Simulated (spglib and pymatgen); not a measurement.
```yaml
crystal:
  lattice:
    - [5.15185, 0.00000, 0.00000]
    - [0.00000, 5.15185, 0.00000]
    - [0.00000, 0.00000, 5.15185]
  atoms:
    - { symbol: Sr, position: [0.50000, 0.00000, 0.50000] }
    - { symbol: Sr, position: [0.00000, 0.50000, 0.50000] }
    - { symbol: Sr, position: [0.50000, 0.50000, 0.00000] }
    - { symbol: Sn, position: [0.00000, 0.00000, 0.00000] }
    - { symbol: O, position: [0.50000, 0.50000, 0.50000] }
```

Task: Give the reciprocal lattice vectors (with 2π) and the volume of the Brillouin zone.

Result: rows in 1/Å:
```
1.2196  0.0000  0.0000
0.0000  1.2196  0.0000
0.0000  0.0000  1.2196
```

Zone volume 1.814 Å⁻³.

Task: Reduce the Γ-centred 6×6×6 Monkhorst–Pack mesh by symmetry and time reversal: how many points are left?

Result: 20 of 216.

Coordinates from mp-7961 of the Materials Project (computed, not measured). Worked out with spglib and pymatgen to 0.01 Å.
